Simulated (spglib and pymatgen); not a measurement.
Space group Fd-3m, origin choice 1 (No. 227); a = b = c = 10.543 Å, α = β = γ = 90.00°

```tsv
atom	site	symmetry	x	y	z
La	16d	.-3m	0.6250	0.6250	0.6250
Pt	16c	.-3m	0.1250	0.1250	0.1250
O	48f	2.mm	0.0000	0.0000	0.2067
O	8b	-43m	0.5000	0.5000	0.5000
```

Q: Treat the ions as point charges La +3, Pt +4, O -2: what are the Madelung potentials and the lattice sum per formula unit?

A: Ewald energy -423.21 eV per La2Pt2O7 (-40833 kJ/mol). Potentials: La (16d) -30.14 V, Pt (16c) -43.13 V, O (48f) 23.05 V, O (8b) 21.97 V (zero of potential: the cell average). This is the point-charge term alone, without repulsion, polarisation or covalency.

Coordinates from mp-755026 of the Materials Project (computed, not measured). (spglib and pymatgen; tolerance 0.01 Å.)
